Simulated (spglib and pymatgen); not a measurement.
```
BaBPd4
1.0
    6.25781     0.00000     0.00000
    0.00000     5.70780     0.00000
    0.00000     0.00000    12.14818
Ba B Pd
4 4 16
Cartesian
  1.16064   1.42695   4.07899
  5.09717   4.28085   8.06919
  1.96827   4.28085  10.15308
  4.28954   1.42695   1.99510
  0.62096   1.42695  11.52243
  5.63685   4.28085   0.62575
  2.50794   4.28085   5.44834
  3.74987   1.42695   6.69984
  0.69174   1.42695   9.33247
  5.56607   4.28085   2.81571
  2.43717   4.28085   3.25838
  3.82064   1.42695   8.88980
  2.73147   1.42695  11.43071
  3.52634   4.28085   0.71747
  0.39743   4.28085   5.35662
  5.86038   1.42695   6.79156
  2.09455   0.03419   7.06538
  4.16326   5.67361   5.08280
  1.03435   5.67361   0.99129
  5.22346   0.03419  11.15689
  5.22346   2.81971  11.15689
  1.03435   2.88809   0.99129
  4.16326   2.88809   5.08280
  2.09455   2.81971   7.06538
```

**Question.** Reduce this cell to its standard setting and name the space group.

**Answer.** Orthorhombic, point group mmm, Pearson symbol oP24; the primitive cell holds 24 atoms. Sites, in one of the equivalent choices of origin:

Space group Pnma (No. 62); a = 6.258 Å, b = 5.708 Å, c = 12.148 Å, α = β = γ = 90.00°

```csv
atom,site,symmetry,x,y,z
Ba,4c,.m.,0.1855,0.2500,0.3358
B,4c,.m.,0.0992,0.2500,0.9485
Pd,4c,.m.,0.1105,0.2500,0.7682
Pd,4c,.m.,0.0635,0.7500,0.4409
Pd,8d,1,0.1653,0.5060,0.0816
```

The structure is the DFT-relaxed one (GGA, GGA+U or r2SCAN) of Materials Project entry mp-1191182. Analysis: spglib and pymatgen, 0.01 Å.
